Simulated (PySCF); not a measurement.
Gas-phase reaction: 2 H₂S₂ + 3 O₂ = 2 S₂O + 4 OH

Method: PySCF energies (xtb for GFN2) plus ideal-gas RRHO corrections (1 bar). † marks an energy on the PBE0/def2-TZVP geometry and frequencies; other levels use their own. Open shells (unrestricted): O₂ (multiplicity 3), OH (multiplicity 2); the rest are closed-shell singlets. GFN2 has no spin-polarisation term. Spin-orbit splitting is ignored; it lowers the true energy and changes the entropy of OH.

ωB97M-V/def2-TZVP† gives ΔH°(298 K) = 108 kJ.

**Question.** What do BLYP/def2-TZVP†, GFN2-xTB, PBE0/def2-QZVP† give?

**Answer.** BLYP/def2-TZVP†: 101 kJ; GFN2-xTB: -181 kJ; PBE0/def2-QZVP†: 92 kJ. For scale, ΔH°(298 K) is 108 kJ at this level, 172 kJ at ωB97X-V/def2-TZVP†, and runs from -181 to 323 kJ over the 20 levels computed.
